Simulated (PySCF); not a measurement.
H2INPb, neutral, multiplicity 1. Atoms are numbered in the order given.

```xyz
5

Pb     0.2485     1.0298     0.0000
I     -0.0447    -1.8334     0.0000
N     -1.8736     1.3949     0.0000
H     -2.5711     0.6428     0.0000
H     -2.3205     2.3179     0.0000
```

The structure is a stationary point at PBE-D3(BJ)/def2-SVP. The def2 effective core potentials stand for the cores of I, Pb; spin–orbit coupling is left out. Other conformers were not sampled.

Computed with ωB97X/def2-TZVPD in PySCF.

Gas-phase values at a fixed geometry.

Question: Estimate the frontier levels, gap, dipole moment and polarisability. (The exact figures need the calculation; the answer reports its results.)

Answer: 
* **highest occupied level**: -9.13 eV
* **lowest empty level**: -0.74 eV
* **orbital gap**: 8.39 eV
* **dipole moment**: 4.29 D
* **quadrupole, principal values (traceless, Buckingham form, about the centre of nuclear charge)**: -1.04, -0.94, 1.98 D·Å
* **mean static polarisability**: 96.7 bohr³ (14.33 Å³)
* **polarisability, principal values**: 70.8, 91.5, 127.8 bohr³
